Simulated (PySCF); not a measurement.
Gas-phase reaction: 2 SiOCl₂ → SiO₂ + SiCl₄

Computed with PySCF (xtb for GFN2) and rigid-rotor harmonic-oscillator thermochemistry at 1 bar. † marks an energy on the PBE0/def2-TZVP geometry and frequencies; other levels use their own. CCSD(T) freezes the core. All species are closed-shell singlets. SiOCl₂: computed as isolated molecules; such fragments, hydroxides, amides, oligomers or adducts are transient or little studied in the gas. CCSD(T) isn't extrapolated to the basis-set limit; its ΔH°(298 K) is -36.2 kJ in def2-SVP and -21.1 kJ in def2-TZVPP. The harmonic model lacks anharmonicity and excited electronic states, which grow with temperature; levels with a mode under 35 cm⁻¹ are left out. Warning, large T1 diagnostic: SiO₂ (CCSD(T)/def2-SVP†).

ΔH° and ΔS° at 298 K: BLYP/def2-TZVP† -8 kJ, -40 J/K; CCSD(T)/def2-SVP† -36 kJ, -40 J/K; GFN2-xTB -2 kJ, -38 J/K; HF/def2-TZVP† -10 kJ, -40 J/K; M06-2X/def2-TZVP† -21 kJ, -40 J/K.

With the heat capacities included, give log10 K (1 bar) at 500, 600, 1600, 2000, 2500 K from BLYP/def2-TZVP†, CCSD(T)/def2-SVP†, GFN2-xTB, HF/def2-TZVP†, M06-2X/def2-TZVP†.


| T (K) | BLYP/def2-TZVP† | CCSD(T)/def2-SVP† | GFN2-xTB | HF/def2-TZVP† | M06-2X/def2-TZVP† |
|---|---|---|---|---|---|
| 500 | -1.2 | 1.7 | -1.8 | -1.0 | 0.1 |
| 600 | -1.3 | 1.1 | -1.8 | -1.2 | -0.2 |
| 1600 | -1.6 | -0.7 | -1.7 | -1.5 | -1.2 |
| 2000 | -1.6 | -0.9 | -1.7 | -1.6 | -1.3 |
| 2500 | -1.6 | -1.0 | -1.6 | -1.6 | -1.3 |
